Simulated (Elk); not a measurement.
# E(M) of LiRh

Aim: the energy of LiRh as a function of its total spin moment.

Main program and level: Elk 11.2.3 (patched build); PBE; all-electron APW+lo, Dirac cores, scalar-relativistic bands.

Report form: the programs' logs are mostly left out.

### 1. The structure

The structure is hexagonal, space group P-6m2 (No. 187). Conventional cell: a = 2.652 Å, b = 2.652 Å, c = 4.327 Å, α = 90.00°, β = 90.00°, γ = 120.00°. Li has 6 Rh at 2.65 Å and 6 Li at 2.65 Å nearest. Rh has 6 Li at 2.65 Å and 6 Rh at 2.65 Å nearest. Farther neighbours are not listed.

The cell comes from a database of computed structures and need not be the stable phase.

### 2. The free run

The free run shows where the moment settles by itself and gives the state from which the held runs start.

Moments are seeded by fields in the spheres (the last three columns under atoms), set against the wanted direction and reduced each loop.

elk.in

```
tasks
  0

xctype
  20

rgkmax
  7.0

nempty
  12

swidth
  0.005

reducebf
  0.5

epsengy
  1e-05

maxscl
  120

lmaxi
  3

spinpol
  .true.

sppath
  './'

avec
  5.01212147000 0.00000000000 0.00000000000
  -2.50606073500 4.34062451987 0.00000000000
  0.00000000000 0.00000000000 8.17609738450

atoms
  2
  'Li.in'
  1
  0.0000000000 0.0000000000 0.5000000000   0.000000 0.000000 0.000000
  'Rh.in'
  1
  0.6666666700 0.3333333300 0.0000000000   0.000000 0.000000 -0.030000

ngridk
  10 10 6
```

The run is started by

```console
$ OMP_NUM_THREADS=2 elk
```

Run time: 4.8 min. Hardware: 2 threads of Arm Neoverse V2, shared host; peak memory 0.12 GiB.

The moments died away, and this build then starts once more from a stronger push, within the same count of loops. That gave no lower state.

This step gave:

```yaml
final_state: non-magnetic
```

After 50 cycles the seed has died away: no moment is left.

### 3. Moment fixed at 0 μB

Holding the total moment away from its free value maps the energy around and beyond the minimum.

A uniform field is adjusted until the total moment meets the target; the run goes on from the state before.

Edit elk.in of step 2 so:

```diff
@@ -1,3 +1,3 @@
 tasks
-  0
+  1
 
@@ -30,2 +30,11 @@
 
+fsmtype
+  1
+
+momfix
+  0.000000 0.000000 0.000000
+
+taufsm
+  0.005
+
 sppath
@@ -45,3 +54,3 @@
   1
-  0.6666666700 0.3333333300 0.0000000000   0.000000 0.000000 -0.030000
+  0.6666666700 0.3333333300 0.0000000000   0.000000 0.000000 -0.000030
```

The run is started by

```console
$ OMP_NUM_THREADS=2 elk
```

It took 17 s on 2 threads; peak memory 0.11 GiB; 34 s of CPU time.

Numbers from this step:

```yaml
magnetization: 0 μB
```

Its energy is that of the free run within the threshold.

### 4. Moment fixed at 0.075 μB

Edit elk.in of step 3 so:

```diff
@@ -34,3 +34,3 @@
 momfix
-  0.000000 0.000000 0.000000
+  0.000000 0.000000 0.075000
```

The run is started by

```console
$ OMP_NUM_THREADS=2 elk
```

Elapsed: 5.5 min, on 2 threads; peak memory 0.12 GiB; 11 min of CPU time.

Numbers from this step:

```yaml
magnetization: 0.07501 μB
```

It lies 0.316 meV a cell above the free run.

### 5. Moment fixed at 0.6 μB

Edit elk.in of step 4 so:

```diff
@@ -34,3 +34,3 @@
 momfix
-  0.000000 0.000000 0.075000
+  0.000000 0.000000 0.600000
```

The run is started by

```console
$ OMP_NUM_THREADS=2 elk
```

It took 4.8 min on 2 threads; peak memory 0.11 GiB.

Read from the output:

| Property | Result |
| --- | --- |
| magnetization | 0.6000 μB |

It lies 32.4 meV a cell above the free run.

### 6. The curve

In all 9 moments were held (0, 0.075, 0.15, 0.225, 0.3, 0.375, 0.45, 0.525, 0.6 μB), each run going on from a saved state. The curve holds those that converged and the free run; sizes are given without sign.

The energy over the lowest by total spin moment:

```
total spin moment (μB a cell)  energy over the lowest (meV a cell)
                        0.000                                    0
                        0.075                                0.318
                        0.150                                 1.29
                        0.225                                 3.01
                        0.300                                 5.59
                        0.375                                 9.28
                        0.450                                 14.4
                        0.525                                 21.8
                        0.600                                 32.4
```

Slope dE/dM read from the holding field against total spin moment:

```
total spin moment (μB a cell)  slope dE/dM read from the holding field (meV/μB)
                        0.000                                          -0.00279
                        0.075                                              8.58
                        0.150                                              17.8
                        0.225                                              28.4
                        0.300                                              41.4
                        0.375                                              58.3
                        0.450                                              81.7
                        0.525                                               117
                        0.600                                               171
```

### 7. Outcome

* lowest point: zero moment
* E/M² at 0.22 μB: 59 meV/μB²

**Reading.** The minimum lies at zero moment: the crystal stays non-magnetic, and the energy has risen by 32.4 meV at 0.600 μB. No other minimum shows on the points computed. The field's energy is not in the curve.

[Logs and program files are shortened in this print: banners, set-up blocks, solver, clock and traceback lines can be left out without a mark of their own.]

[Logs are printed without paths, hosts, clocks, repeated set-up lines and the standing remarks that a program may print on its own settings, such as how far it seeks lower states.]

[Hosts, paths, dates, database ids (printed as entryN), source tags and the programs' standing remarks are cut or masked in the printed files.]

[Where a cell is said to come from a database of computed structures, the database is the Materials Project.]
